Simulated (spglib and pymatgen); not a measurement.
A powder of TlPd₃ is tetragonal.

Simulated powder pattern, Cu Kα, λ = 1.54184 Å (kinematic, ideal powder, no thermal factors, no anomalous dispersion; the 18 strongest lines at most, above 1 %, up to 2θ = 90°):

```
2θ (°)  I/Imax (%)
------  ----------
23.43          2.5
24.30          9.3
30.23          2.8
38.60          100
41.72          2.6
43.28           36
47.93           13
49.80          1.6
50.26          3.2
57.72          1.1
61.68          1.8
62.87           12
66.54           19
76.26           26
82.76           11
83.01           11
```

Assign Miller indices and find the cell.

Centring I, a = b = 4.181 Å, c = 7.592 Å, α = β = γ = 90.00°. Lines: 23.43° (002), 24.30° (101), 30.23° (110), 38.60° (112), 41.72° (103), 43.28° (200), 47.93° (004), 49.80° (202), 50.26° (211), 57.72° (114), 61.68° (213), 62.87° (220), 66.54° (204), 76.26° (312), 82.76° (224), 83.01° (116). The structure behind the pattern has space group I4/mmm (No. 139); the lines alone need not fix it.

Coordinates from mp-571030 of the Materials Project (computed, not measured). Analysis: spglib and pymatgen, 0.01 Å.
